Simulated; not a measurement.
1 ML Cr on Rh(111), fcc site, 2 substrate layers: J_ij.

Level of theory: r²SCAN; plane-wave spin-polarised DFT, collinear, PAW, exchange couplings from one run's states; PAW set soft_1. Settings: cutoff 500 eV, 14×7×1 k-mesh, Fermi-Dirac occupations, smearing width 0.1 eV, r2SCAN, search for lower states off, 20×10×1 mesh for the sums, bands up to c96, rigid moments, strain -0.01, strain kind biaxial, strain axis vacuum axis, PAW set soft 1, starting moments 0 0 0 0 3.3 -3.3 μB. The program's warnings: stability check not made and structure snapped to symmetry. Functional: r²SCAN. The state is antiferromagnetic and need not be the lowest. Couplings at rigid moments, which can miss size and sign. The program's own search for lower states was off in the run that this rests on.

J_ij by shell of neighbours. Convention: E = -sum over ordered pairs i != j of J_ij e_i.e_j, unit vectors, each pair twice; J > 0 favours parallel moments.

```
from  to  distance (Å)  count  J_ij (meV)
 Cr5  Cr          2.66      4       -66.1
 Cr5  Cr          2.66      2       -21.2
 Cr5  Cr          4.60      2      -0.981
 Cr5  Cr          4.60      4     -0.0729
 Cr5  Cr          5.31      2       -1.19
 Cr5  Cr          5.31      4        2.80
 Cr5  Cr          7.03      4      -0.217
 Cr5  Cr          7.03      8     -0.0594
```

In doubt: couplings from runs with rigid moments are approximate, which bears on exchange couplings and what follows from them.

Describe the result.

The strongest coupling is negative, which favours opposed moments, and the two atoms that it joins are opposed in this run. The largest J_ij, -66.1 meV, joins Cr and Cr at 2.66 Å; values above a tenth of it reach out to 2.66 Å.

Measured cost of this study's runs, whether or not they are used above (r2SCAN, spin-polarised, CrRh2, cutoff 500 eV), all on 4 threads of Arm Neoverse V1, shared host:

| run | atoms | k-mesh | runs | wall time |
| --- | --- | --- | --- | --- |
| SCF | 3 | 14×14×1 | 1 | 26 s |
| SCF | 6 | 14×7×1 | 1 | 60 s |
| SCF, exchange couplings and bands, from a saved state | 6 | 14×7×1 | 2 | 6 to 6.6 min each |
| SCF and magnetic anisotropy, from a saved state | 6 | 14×7×1 | 1 | 5.3 min |
| SCF, exchange couplings and bands, from a saved state | 3 | 14×14×1 | 1 | 57 s |
| SCF, exchange couplings and bands | 6 | 14×7×1 | 5 | 5.9 to 9.1 min each |
| SCF, exchange couplings and bands, from a saved state (altered settings) | 6 | 14×7×1 | 1 | 11 min |

Each time is that of one step. Some steps read the files of earlier runs, which need not all be listed here.

[Logs and program files are shortened in this print: banners, set-up blocks, solver, clock and traceback lines can be left out without a mark of their own.]

[Logs are printed without paths, hosts, clocks, repeated set-up lines and the standing remarks that a program may print on its own settings, such as how far it seeks lower states.]

[Hosts, paths, dates, database ids (printed as entryN), source tags and the programs' standing remarks are cut or masked in the printed files.]

[Where a cell is said to come from a database of computed structures, the database is the Materials Project.]
